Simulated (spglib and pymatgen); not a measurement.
Ir2S3: one structure

The cell below is in an arbitrary setting: basis, origin, orientation and order of atoms are not standard.

```yaml
crystal:
  lattice:
    - [0.00000, 6.94208, 5.26080]
    - [-3.00601, 1.73552, 5.26080]
    - [-3.00601, -1.73552, 10.52161]
  atoms:
    - { symbol: Ir, position: [0.48635, 0.98396, 0.05497] }
    - { symbol: Ir, position: [0.68995, 0.57676, 0.46217] }
    - { symbol: Ir, position: [0.98635, 0.98396, 0.05497] }
    - { symbol: Ir, position: [0.18995, 0.57676, 0.46217] }
    - { symbol: S, position: [0.79151, 0.07700, 0.25857] }
    - { symbol: S, position: [0.58815, 0.18708, 0.55521] }
    - { symbol: S, position: [0.08815, 0.37364, 0.96193] }
    - { symbol: S, position: [0.88479, 0.48372, 0.25857] }
    - { symbol: S, position: [0.29151, 0.67028, 0.96193] }
    - { symbol: S, position: [0.38479, 0.89044, 0.55521] }
```

Find the space group, the conventional cell and the occupied Wyckoff positions.

Trigonal, point group -3m, Pearson symbol hR10, corundum structure; the primitive cell holds 10 atoms. Sites, in one of the equivalent choices of origin:

Space group R-3c, hexagonal axes (No. 167); a = b = 6.012 Å, c = 15.782 Å, α = β = 90.00°, γ = 120.00°

```csv
atom,site,symmetry,x,y,z
Ir,12c,3.,0.0000,0.0000,0.1482
S,18e,.2,0.2966,0.2966,0.2500
```

Structure: Materials Project mp-861979, relaxed with DFT. Analysis: spglib and pymatgen, 0.01 Å.
